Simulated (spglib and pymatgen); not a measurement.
**ReRh3 in P6₃/mmc**

```cif
data_Re2Rh6
_chemical_formula_sum 'Re2 Rh6'
_space_group_name_H-M_alt 'P63/mmc'
_space_group_IT_number 194
_space_group_name_Hall '-P 6c 2c'
_cell_length_a 5.45051
_cell_length_b 5.45051
_cell_length_c 4.33352
_cell_angle_alpha 90.000
_cell_angle_beta 90.000
_cell_angle_gamma 120.000
loop_
_atom_site_label
_atom_site_type_symbol
_atom_site_symmetry_multiplicity
_atom_site_Wyckoff_symbol
_atom_site_fract_x
_atom_site_fract_y
_atom_site_fract_z
_atom_site_occupancy
Re1 Re 2 d 0.66667 0.33333 0.25000 1
Rh1 Rh 6 h 0.16858 0.33717 0.25000 1
```

### Question
Decompose the zone-centre vibrations into irreducible representations and say which are IR or Raman active.

### Answer
Point group 6/mmm, 8 atoms in the primitive cell, 24 modes. Γ = A1g + A2g + 2B1g + E1g + 3E2g + 2A2u + B1u + B2u + 3E1u + E2u. Acoustic: A2u + E1u. IR active: A2u + 2E1u. Raman active: A1g + E1g + 3E2g. Silent: A2g + 2B1g + B1u + B2u + E2u. (Labels as in phonopy's character tables, standard setting.)

Structure: Materials Project mp-867865, relaxed with DFT. Worked out with spglib and pymatgen to 0.01 Å.
